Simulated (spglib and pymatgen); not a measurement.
## Zr5Sb3 structure problem

A powder of Zr$_{5}$Sb$_{3}$ is hexagonal.

Simulated powder pattern, Ag Kα, λ = 0.560885 Å (kinematic, ideal powder, no thermal factors, no anomalous dispersion; the 18 strongest lines at most, above 1 %, up to 2θ = 30°):

```json
[
 {"2θ (°)": "4.37", "I/Imax (%)": "14"},
 {"2θ (°)": "11.13", "I/Imax (%)": "24"},
 {"2θ (°)": "11.58", "I/Imax (%)": "22"},
 {"2θ (°)": "12.85", "I/Imax (%)": "100"},
 {"2θ (°)": "13.13", "I/Imax (%)": "68"},
 {"2θ (°)": "13.48", "I/Imax (%)": "86"},
 {"2θ (°)": "14.18", "I/Imax (%)": "9.1"},
 {"2θ (°)": "16.76", "I/Imax (%)": "24"},
 {"2θ (°)": "18.86", "I/Imax (%)": "22"},
 {"2θ (°)": "19.93", "I/Imax (%)": "14"},
 {"2θ (°)": "20.40", "I/Imax (%)": "28"},
 {"2θ (°)": "22.38", "I/Imax (%)": "12"},
 {"2θ (°)": "23.09", "I/Imax (%)": "9.4"},
 {"2θ (°)": "23.27", "I/Imax (%)": "10"},
 {"2θ (°)": "23.95", "I/Imax (%)": "14"},
 {"2θ (°)": "24.70", "I/Imax (%)": "19"},
 {"2θ (°)": "25.15", "I/Imax (%)": "11"},
 {"2θ (°)": "26.03", "I/Imax (%)": "19"}
]
```

Problem. What lattice and cell parameters give these lines?

Solution. Centring P, a = 8.495 Å, b = 8.495 Å, c = 5.781 Å, α = 90.00°, β = 90.00°, γ = 120.00°. Lines: 4.37° (1 0 -1 0), 11.13° (0002), 11.58° (2 1 -3 0), 12.85° (2 1 -3 1), 13.13° (3 0 -3 0), 13.48° (1 1 -2 2), 14.18° (2 0 -2 2), 16.76° (3 1 -4 1), 18.86° (2 2 -4 2), 19.93° (3 2 -5 1), 20.40° (2 1 -3 3), 22.38° (0004), 23.09° (3 1 -4 3), 23.27° (4 2 -6 0), 23.95° (4 2 -6 1), 24.70° (5 0 -5 2), 25.15° (5 1 -6 1), 26.03° (3 0 -3 4). The structure behind the pattern has space group P6₃/mcm (No. 193); the lines alone need not fix it.

The structure is the DFT-relaxed one (GGA, GGA+U or r2SCAN) of Materials Project entry mp-2649. Worked out with spglib and pymatgen to 0.01 Å.
